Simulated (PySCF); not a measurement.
Gas-phase reaction: SiO2 + SiH4 = 2 H2SiO

Energies from PySCF, thermal terms from the rigid-rotor harmonic-oscillator model, ideal gas at 1 bar. † marks an energy on the PBE0/def2-TZVP geometry and frequencies; other levels use their own. CCSD(T) freezes the core. 6-31G* has spherical d functions here. All species are closed-shell singlets. B3LYP is the form with VWN-RPA correlation. H2SiO: computed as isolated molecules; such fragments, hydroxides, amides, oligomers or adducts are transient or little studied in the gas. CCSD(T) isn't extrapolated to the basis-set limit. Warning, large T1 diagnostic: H2SiO, SiO2 (CCSD(T)/def2-SVP†, CCSD(T)/def2-TZVPP†).

| level | ΔH°(298 K), kJ |
|---|---|
| B3LYP/6-31G* | (withheld) |
| CCSD(T)/def2-SVP† | 56 |
| CCSD(T)/def2-TZVPP† | (withheld) |
| M06-2X/def2-TZVP† | 46 |
| r2SCAN/def2-TZVP† | (withheld) |
| LDA/def2-TZVP† | 54 |
| ωB97M-V/def2-TZVP† | 47 |
| ωB97X-V/def2-TZVP† | (withheld) |

**Question.** What belongs in the gaps?

**Answer.** 
- B3LYP/6-31G*, ΔH°(298 K), kJ: 41
- CCSD(T)/def2-TZVPP†, ΔH°(298 K), kJ: 50
- r2SCAN/def2-TZVP†, ΔH°(298 K), kJ: 55
- ωB97X-V/def2-TZVP†, ΔH°(298 K), kJ: 47
